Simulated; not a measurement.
# 1T-PbSe2 monolayer in a perpendicular field, part 2 of 2

What dipole does a perpendicular field induce in the 1T-PbSe2 monolayer, and does the gap follow? A positive field points along +c.

Plane-wave DFT, PBE-D3(BJ), built-in PAW.

So far. Step 2 (Relaxation): The lattice constant a goes from 3.625 to 3.946 Å.

## (3) Single point, field 0

A sawtooth potential applies the field, turning back in the middle of the vacuum. With the dipole correction the typed value is the field outside the slab. The induced dipole is small, so the SCF threshold is tight.

The cell differs from the one that the last finished run ended in (c 36.758 → 21.368 Å).

File input.yaml:

```yaml
crystal:
  lattice:
    - [3.9460127336, 0.0, 0.0]
    - [-1.9730063668, 3.417347271, 0.0]
    - [0.0, 0.0, 21.3675925504]
  atoms:
    - { symbol: Se, position: [0.6666666667, 0.3333333333, 0.4211985968] }
    - { symbol: Pb, position: [0.0, 0.0, 0.5] }
    - { symbol: Se, position: [0.3333333333, 0.6666666667, 0.5788014032] }
kpoints:
  mp_grid: { grid: [18, 18, 1] }
  band_path:
    path: [[0, 0, 0], [0.5, 0, 0], [0.33333333, 0.33333333, 0], [0, 0, 0]]
    npoints: 16
hamiltonian:
  xc: pbe
  dispersion: d3bj
scf:
  occupations: { method: fermi_dirac, width: 0.02585 }
  convergence: { dr2_threshold: 1.0e-10 }
efield:
  axis: 3
  dipole_correction: true
  ramp_position: 0.97
  ramp_width: 0.06
  amplitude: 0
output:
  dos: { projected: true, e_range: [-6, 5] }
  write_potential: true
  write_density: true
  volumetric_format: npy
  elf: true
```

Run with:

```sh
> dft run input.yaml --threads 2 --pin off --max-ram 3072MiB --backend cpu --events-out ev --progress --plain --runs-dir out
```

Numbers of over 12 decimals in the logs are rounded to 6 here.

Log:

```text
[...]
Crystal: 3 atoms, lattice volume = 288.140 Å³
Basis set: ecut = 420 eV, 5711 PW (Γ)
Bands: 28, of which v1, the nominal top of the filled ones, is band 23 counted from 1 (22 counted from 0)
Symmetry: 6 space group operations
k-points: 37 of 324 (time reversal used)
[...]
SCF iter   1: F=—  HF=-22845.320520 eV  |F-HF|=—  |Δ(HF+E_count)|=         —  Δρ=1.41e-3  dr2=1.10e-2  ethr=1.77e-3  p=0.000 e·Å  D=5.39e-15 V/Å  ΔV_dip=-0.00 eV  dr2_dipole=8.13e-8  V_vac-E_F(+/−)=5.77/5.77 eV  ⟨swp⟩=9.2  Hψ=5625  notcnv=0
efield: sawtooth ramp at fractional position 0.9700 (set: `efield.ramp_position`, or a place that a band, a saddle search or an elastic batch's reference lends), width 0.0600; the density the first Hamiltonian is built on has a dipole p = 0.000 e·Å; the dipole correction subtracts the counter field D = 5.39e-15 V/Å, which shifts the + side's vacuum level by -0.00 eV against the − side's; the planar-averaged density in the ramp window peaks in size at 6.6e-6 e/Å³
[...]
SCF iter   2: F=—  HF=-22845.328585 eV  |F-HF|=—  |Δ(HF+E_count)|=   8.06e-3  Δρ=1.45e-3  dr2=3.04e-2  ethr=2.40e-5  p=-0.000 e·Å  D=-6.67e-5 V/Å  ΔV_dip=0.00 eV  dr2_dipole=6.76e-7  V_vac-E_F(+/−)=5.96/5.96 eV  ⟨swp⟩=4.2  Hψ=3022  notcnv=0  defer=22
[...]
SCF iter   9: F=-22845.321248 eV  HF=-22845.321248 eV  |F-HF|=3.64e-12  |Δ(HF+E_count)|=  2.55e-11  Δρ=2.46e-8  dr2=3.31e-12  ethr=1.00e-12  p=0.000 e·Å  D=3.95e-8 V/Å  ΔV_dip=-0.00 eV  dr2_dipole=2.05e-13  V_vac-E_F(+/−)=5.86/5.86 eV  ⟨swp⟩=2.0  Hψ=2036  notcnv=0
SCF 1 converged in 9 iterations: F = -22845.321248 eV  dr2 = 3.31e-12
[...]
NSCF: frozen V_eff on 49 k-points
efield: sawtooth ramp at fractional position 0.9700 (kept from the solve that this one continues, or follows in the run), width 0.0600; the density the first Hamiltonian is built on has a dipole p = 0.000 e·Å; the dipole correction subtracts the counter field D = 3.95e-8 V/Å, which shifts the + side's vacuum level by -0.00 eV against the − side's; the planar-averaged density in the ramp window peaks in size at 7.9e-6 e/Å³
WARN: The output density's exchange-correlation potential varies sharply where the density is thin. Do not read a vacuum level from v_tot or v_xc, or from such a field of the output density. On a cell that repeats whose density bears no net charge and no dipole along the vacuum's axis use v_es (v_loc + v_h of the components); under efield.dipole_correction with no amplitude use v_es + v_field, which holds any externa [...]
SCF converged after 9 iterations
Free energy (F): -22845.321248 eV
[...]
Internal energy: -22845.319885 eV  (E = F + TS)
E sigma→0 (E₀):  -22845.320566 eV
Entropy (-TS):   -0.001364 eV (-0.455 meV/atom)
Fermi energy:    -1.932761 eV
Dipole field:    D = -0.000000 V/Å  (p = -0.000001 e·Å, saw-weighted, corrected)
Work function:   Φ+ = 5.8599 eV   Φ− = 5.8599 eV
Levels:          The Fermi level and band energies are counted from a zero that moves with the ramp; work functions are not
[...]
--- Band table (eV; the first three rows and the last of 37) ---
  k-point 0: bands = [... 19 lower, -2.4878, -2.4878, -2.0021, -2.0021, -1.3250, 1.0377, 2.6690, 2.6690, ... 1 higher]
  k-point 1: bands = [... 19 lower, -2.7683, -2.5605, -2.1775, -1.9958, -1.1328, 1.2418, 2.5290, 2.7285, ... 1 higher]
  k-point 2: bands = [... 19 lower, -3.2031, -2.7427, -2.5819, -1.9978, -0.8510, 1.6253, 2.3929, 2.8857, ... 1 higher]
  k-point 36: bands = [... 19 lower, -5.2546, -4.9565, -2.8380, -2.8380, -1.1700, 2.8287, 2.8287, 4.2719, ... 1 higher]
```

Wall time 29 s (2 threads of Arm Neoverse V2, shared host); peak memory 0.65 GiB; 56 s of CPU time.

Numbers from this step:

```
energy at zero smearing            : -22845.3206 eV
dipole along the normal            : -7.46e-7 e·Å
gap along the path                 : 0.08753 eV
smallest direct gap along the path : 0.3839 eV
ionisation energy, upper face      : 5.922 eV
electron affinity, upper face      : 5.834 eV
gap, the smaller of path and mesh  : 0.08753 eV
```

Running mean over a fixed 2.5 Å (it still follows the layers) of the planar mean; the ramp of the sawtooth is left out. Electron's electrostatic potential energy less the Fermi level against z:

z (Å), electron's electrostatic potential energy less the Fermi level (eV) and a bar from the least value:
```
     2.97       5.86 ##############################
     3.41       5.86 ##############################
     3.86       5.86 ##############################
     4.15       5.86 ##############################
     4.60       5.86 ##############################
     5.05       5.86 ##############################
     5.49       5.85 ##############################
     5.94       5.83 ##############################
     6.23       5.80 ##############################
     6.68       5.64 #############################
     7.12       5.03 ############################
     7.57       3.88 #########################
     8.01       2.56 #####################
     8.46       1.11 #################
     8.75       0.01 ##############
     9.20      -2.06 #########
     9.65      -3.90 ####
    10.09      -4.98 #
    10.54      -5.29 
    10.83      -5.29 
    11.28      -4.98 #
    11.72      -3.90 ####
    12.17      -2.06 #########
    12.61       0.01 ##############
    12.91       1.11 #################
    13.35       2.56 #####################
    13.80       3.88 #########################
    14.25       5.03 ############################
    14.69       5.64 #############################
    15.14       5.80 ##############################
    15.43       5.83 ##############################
    15.88       5.85 ##############################
    16.32       5.86 ##############################
    16.77       5.86 ##############################
    17.21       5.86 ##############################
    17.51       5.86 ##############################
    17.95       5.86 ##############################
    18.40       5.86 ##############################
```

The density of states has structure finer than the step of the table below, so its rows give means over 0.2 eV, whole bins alone (the curve runs from -6 to 2.02 eV). Peaks (eV: height): -2.31: 8.91, -1.31: 4.94, -0.87: 9.15, -0.82: 8.33, -0.57: 5.94, 0.78: 3.83, 1.17: 3.26.

Density of states against energy, zero at the Fermi level of the run, which the smearing sets inside the gap; means over each step:

energy (eV), density of states (states/eV a cell) and a bar:
```
     -4.2       0.00 
     -4.0       0.95 #####
     -3.8       1.58 #########
     -3.6       1.88 ##########
     -3.4       1.43 ########
     -3.2       1.48 ########
     -3.0       1.52 ########
     -2.8       1.85 ##########
     -2.6       2.14 ############
     -2.4       3.64 ####################
     -2.2       3.19 #################
     -2.0       2.57 ##############
     -1.8       1.84 ##########
     -1.6       1.54 ########
     -1.4       1.92 ###########
     -1.2       2.50 ##############
     -1.0       3.76 #####################
     -0.8       5.48 ##############################
     -0.6       4.22 #######################
     -0.4       3.22 ##################
     -0.2       2.00 ###########
      0.0       0.65 ####
      0.2       0.89 #####
      0.4       1.05 ######
      0.6       1.49 ########
      0.8       2.72 ###############
      1.0       1.90 ##########
      1.2       1.49 ########
      1.4       0.00
```

Projected DOS per atom over height of the atomic layer and energy from the Fermi level. Layers: Se Pb Se from below.

Ten even steps from '0' (0.00 states/eV) to '9' (2.54 states/eV), each cell a mean:
```
000
000
212
323
101
101
505
909
505
212
212
424
323
212
111
222
111
000
000
000
000
000
```
Columns: height of the atomic layer (Å) from 9 to 12.4; rows upwards: energy from the Fermi level (eV) from -5.96 to 1.96.

Electronic bands along the path, in eV, zero at the Fermi level of the run, which the smearing sets inside the gap:

```
  point  band 20  band 21  band 22  band 23  band 24  band 25  band 26  band 27
      Γ    -0.56    -0.56    -0.07    -0.07     0.61     2.97     4.60     4.60
halfway    -1.83    -1.42    -0.95    -0.17     0.91     3.77     5.17     5.27
      M    -2.31    -2.01    -0.81    -0.36     0.03     3.80     5.03     5.39
halfway    -2.77    -2.46    -0.87    -0.79     0.60     4.54     4.90     5.46
      K    -3.32    -3.02    -0.91    -0.91     0.76     4.76     4.76     6.20
halfway    -2.58    -1.48    -0.90    -0.58     1.12     4.51     4.58     5.31
      Γ    -0.56    -0.56    -0.07    -0.07     0.61     2.97     4.60     4.60
```

ELF in the ca plane at fractional y = 0.000, with atoms of Pb within 0.2 Å of it. It is the smooth field of the valence electrons, not physical close to the nuclei.

Values, 6 rows by 16 columns, each cell a mean:
```
0.00 0.00 0.00 0.00 0.00 0.01 0.04 0.18 0.24 0.24 0.18 0.04 0.01 0.00 0.00 0.00
0.00 0.00 0.00 0.00 0.00 0.08 0.35 0.43 0.30 0.30 0.43 0.35 0.08 0.00 0.00 0.00
0.00 0.00 0.00 0.00 0.01 0.22 0.65 0.67 0.27 0.27 0.67 0.65 0.22 0.01 0.00 0.00
0.00 0.00 0.00 0.00 0.01 0.18 0.60 0.63 0.27 0.27 0.63 0.60 0.18 0.01 0.00 0.00
0.00 0.00 0.00 0.00 0.00 0.04 0.22 0.32 0.31 0.31 0.32 0.22 0.04 0.00 0.00 0.00
0.00 0.00 0.00 0.00 0.00 0.00 0.02 0.18 0.19 0.19 0.18 0.02 0.00 0.00 0.00 0.00
```
Columns run along c (16.0 Å, from fractional 0.09 to 0.83 of the cell), rows up along a (3.9 Å). Atoms in or near the plane, at fractional coordinates: Pb at (0.50, 0.00).

Valence density in the ca plane at fractional y = 0.000, with atoms of Pb within 0.2 Å of it. It is the smooth field of the valence electrons, not physical close to the nuclei.

Ten steps, logarithmic in the rise over the least value, from '0' (0.00 × 1e0 e/Å³) to '9' (9.00 × 1e0 e/Å³), each cell a mean:
```
00000000000000000000135899742100000000000000
00000000000000000001124676532110000000000000
00000000000000000011222333322211000000000000
00000000000000000122222222222221000000000000
00000000000000000123322111123322100000000000
00000000000000000122322111223321100000000000
00000000000000000112222222222221000000000000
00000000000000000011123455422110000000000000
00000000000000000001125788632100000000000000
00000000000000000000136899742100000000000000
```
Columns run along c (16.0 Å, from fractional 0.09 to 0.83 of the cell), rows up along a (3.9 Å). Atoms in or near the plane, at fractional coordinates: Pb at (0.50, 0.00).

Electrostatic potential energy in the ca plane at fractional y = 0.000, with atoms of Pb within 0.2 Å of it. With pseudopotentials it is smooth inside the atoms' cores, unlike the true potential.

Values in eV, 6 rows by 16 columns, each cell a mean:
```
  4   4   4   4   4   4   3  -1 -29 -29  -1   3   4   4   4   4
  4   4   4   4   4   4   3   0 -10 -10   0   3   4   4   4   4
  4   4   4   4   4   4   1  -2   0   0  -2   1   4   4   4   4
  4   4   4   4   4   4   2  -1  -1  -1  -1   2   4   4   4   4
  4   4   4   4   4   4   3   0 -17 -17   0   3   4   4   4   4
  4   4   4   4   4   4   3  -2 -30 -30  -2   3   4   4   4   4
```
Columns run along c (16.0 Å, from fractional 0.09 to 0.83 of the cell; values clipped at the 3rd and 97th percentile), rows up along a (3.9 Å). Atoms in or near the plane, at fractional coordinates: Pb at (0.50, 0.00).

The gap is 0.09 eV, with the valence edge 5.92 eV and the conduction edge 5.83 eV under the upper vacuum level. Spin-orbit coupling, left out in this run, matters for the bands of elements this heavy.

## (4) Single point, field 0.1 V/Å

input.yaml, as its differences from that of step 3:

```diff
@@ -25,5 +25,4 @@
   ramp_width: 0.06
-  amplitude: 0
+  amplitude: 0.1
 output:
-  dos: { projected: true, e_range: [-6, 5] }
   write_potential: true
@@ -31,2 +30 @@
   volumetric_format: npy
-  elf: true
```

Log:

```text
[...]
Crystal: 3 atoms, lattice volume = 288.140 Å³
Basis set: ecut = 420 eV, 5711 PW (Γ)
Bands: 28, of which v1, the nominal top of the filled ones, is band 23 counted from 1 (22 counted from 0)
Symmetry: 6 space group operations
k-points: 37 of 324 (time reversal used)
[...]
k-point 0: bands = [... 19 lower, -2.4883, -2.4883, -2.0025, -2.0025, -1.3255, 1.0371, 2.6685, 2.6685, ... 1 higher]
  k-point 1: bands = [... 19 lower, -2.7687, -2.5610, -2.1780, -1.9962, -1.1334, 1.2412, 2.5266, 2.7280, ... 1 higher]
  k-point 2: bands = [... 19 lower, -3.2034, -2.7432, -2.5824, -1.9982, -0.8515, 1.6245, 2.3899, 2.8853, ... 1 higher]
  k-point 36: bands = [... 19 lower, -5.2547, -4.9570, -2.8425, -2.8344, -1.1705, 2.8275, 2.8286, 4.2712, ... 1 higher]
[key lines of the parts left out:]
SCF converged after 11 iterations
Free energy (F): -22845.323301 eV
Fermi energy:    -1.933221 eV
Dipole field:    D = 0.025788 V/Å  (p = 0.041064 e·Å, saw-weighted, corrected)
```

Elapsed: 29 s, on 2 threads; peak memory 0.64 GiB.

The dipole is 0.0411 e·Å, and the gap 0.088 eV.

## (5) Single point, field -0.1 V/Å

input.yaml, as its differences from that of step 4:

```diff
@@ -25,3 +25,3 @@
   ramp_width: 0.06
-  amplitude: 0.1
+  amplitude: -0.1
 output:
```

Log:

```text
[...]
Crystal: 3 atoms, lattice volume = 288.140 Å³
Basis set: ecut = 420 eV, 5711 PW (Γ)
Bands: 28, of which v1, the nominal top of the filled ones, is band 23 counted from 1 (22 counted from 0)
Symmetry: 6 space group operations
k-points: 37 of 324 (time reversal used)
[...]
k-point 0: bands = [... 19 lower, -2.4883, -2.4883, -2.0025, -2.0025, -1.3255, 1.0371, 2.6685, 2.6685, ... 1 higher]
  k-point 1: bands = [... 19 lower, -2.7687, -2.5610, -2.1780, -1.9962, -1.1334, 1.2412, 2.5266, 2.7280, ... 1 higher]
  k-point 2: bands = [... 19 lower, -3.2034, -2.7432, -2.5824, -1.9982, -0.8515, 1.6245, 2.3899, 2.8853, ... 1 higher]
  k-point 36: bands = [... 19 lower, -5.2547, -4.9570, -2.8425, -2.8344, -1.1705, 2.8275, 2.8286, 4.2712, ... 1 higher]
[key lines of the parts left out:]
SCF converged after 11 iterations
Free energy (F): -22845.323301 eV
Fermi energy:    -1.933221 eV
Dipole field:    D = -0.025788 V/Å  (p = -0.041064 e·Å, saw-weighted, corrected)
```

Elapsed: 28 s, on 2 threads; peak memory 0.65 GiB; 55 s of CPU time.

The dipole is -0.0411 e·Å, and the gap 0.088 eV.

## (6) Response, atoms held

This step: plane-wave DFT, PBE-D3(BJ), built-in PAW; response to a field along the normal, atoms held.

The dipoles give the slope, and the difference of two potentials shows where the field is screened.

Numbers from this step:

```
equivalent conductor thickness p/(ε₀AE) : 5.510 Å
distance between the outer atoms        : 3.368 Å
```

The dipole of the cell by applied field:

```
applied field (V/Å)  dipole of the cell (e·Å)
            -0.1000                   -0.0411
             0.0000                   -7.5e-7
             0.1000                    0.0411
```

Local field over the applied field, running mean. From the potentials at -0.1 and 0.1 V/Å; running mean over 2.5 Å. Local field over applied field against z:

```
z (Å)  local field over applied field
  4.5                           0.999
  5.0                           0.996
  5.5                           0.988
  6.0                           0.966
  6.5                           0.913
  7.0                           0.806
  7.5                           0.649
  8.0                           0.471
  8.5                           0.294
  9.0                           0.149
  9.5                          0.0676
 10.0                          0.0378
 10.5                          0.0241
 11.0                          0.0266
 11.5                          0.0432
 12.0                          0.0829
 12.5                           0.182
 13.0                           0.339
 13.5                           0.518
 14.0                           0.694
 14.5                           0.841
 15.0                           0.932
 15.5                           0.974
 16.0                           0.991
 16.5                           0.997
 17.0                           0.999
```

Electrons, planar mean, per unit field. The induced electron density by z:

```
z (Å)  induced electron density (e/Å³ per V/Å)
  4.5                                   5.1e-6
  5.0                                   1.7e-5
  5.5                                   5.2e-5
  6.0                                   1.6e-4
  6.5                                   4.4e-4
  7.0                                  0.00111
  7.5                                  0.00243
  8.0                                  0.00354
  8.5                                  0.00211
  9.0                                   8.5e-4
  9.5                                   5.7e-4
 10.0                                  -6.3e-4
 10.5                                  -2.8e-4
 11.0                                   4.7e-4
 11.5                                   3.9e-4
 12.0                                  -6.8e-4
 12.5                                 -0.00104
 13.0                                 -0.00267
 13.5                                 -0.00342
 14.0                                 -0.00202
 14.5                                  -8.8e-4
 15.0                                  -3.3e-4
 15.5                                  -1.2e-4
 16.0                                  -3.9e-5
 16.5                                  -1.2e-5
 17.0                                  -3.7e-6
```

The smaller of the gaps on the path and on the k-mesh, counted as 0 under 0.03 eV. The gap stays at 0.0875 eV for applied field from -0.1 to 0.1 V/Å.

By hand: between -0.1 and 0.1 V/Å the dipole changes by 0.08213 e·Å, a slope of 0.4106 e·Å²/V. A perfect conductor of thickness t has p = ε₀AEt, so t = 180.95 × 0.4106 / 13.485 = 5.51 Å (e/ε₀ = 180.95 V·Å, A in Å²).

The induced dipole is that of a conductor 5.51 Å thick.

## (7) What came out

```
gap without field                          : 0.0875 eV
ionisation energy, upper face              : 5.92 eV
electron affinity, upper face              : 5.83 eV
equivalent conductor thickness, atoms held : 5.51 Å
```

In words: The induced dipole equals that of a perfect conductor 5.51 Å thick, while the outer atoms lie 3.37 Å apart; an out-of-plane ε follows only once a thickness t is chosen, by 1 − 1/ε = 5.51 Å / t. The gap stays within 0.01 eV of 0.09 eV over the fields run, up to 0.1 V/Å in size. Semilocal functionals give gaps that are too small, and excitons are not included. Spin-orbit coupling is left out, which matters for the bands of elements this heavy.

[Logs are printed without paths, hosts, clocks, repeated set-up lines and the standing remarks that a program may print on its own settings, such as how far it seeks lower states.]

[Hosts, paths, dates, database ids (printed as entryN), source tags and the programs' standing remarks are cut or masked in the printed files.]

[Maps of the electrostatic potential energy from the program leave out the sawtooth potential of an applied field or a dipole correction, so their vacuum need not be flat; planar profiles and work functions include it.]

[The density of states shown here was stored with 400 of the rows of the run's finer table, so its peaks can read low, often by over a quarter, or be missed, and its means over a window can be off by a tenth or more.]
